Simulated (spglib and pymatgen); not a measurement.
## BaMnO3: a form to analyse

```
CELL_PARAMETERS angstrom
      5.72131     0.00000     0.00000
     -2.86066     4.95480     0.00000
      0.00000     0.00000     4.88191
ATOMIC_POSITIONS crystal
  Ba 0.66667 0.33333 0.73183
  Ba 0.33333 0.66667 0.23183
  Mn 0.00000 0.00000 0.46623
  Mn 0.00000 0.00000 0.96623
  O  0.14774 0.85226 0.71602
  O  0.29548 0.14774 0.21602
  O  0.14774 0.29548 0.71602
  O  0.85226 0.14774 0.21602
  O  0.70452 0.85226 0.71602
  O  0.85226 0.70452 0.21602
```

Task: Give it as an XYZ file.

Result: 
```xyz
10
Lattice="5.7213 0.0000 0.0000 -2.8607 4.9548 0.0000 0.0000 0.0000 4.8819" Properties=species:S:1:pos:R:3 pbc="T T T"
Ba     2.8607     1.6516     3.5727
Ba     0.0000     3.3032     1.1318
Mn     0.0000     0.0000     2.2761
Mn     0.0000     0.0000     4.7170
O     -1.5928     4.2228     3.4955
O      1.2679     0.7320     1.0546
O      0.0000     1.4640     3.4955
O      4.4534     0.7320     1.0546
O      1.5928     4.2228     3.4955
O      2.8607     3.4908     1.0546
```

Coordinates from mp-1205336 of the Materials Project (computed, not measured). (spglib and pymatgen; tolerance 0.01 Å.)
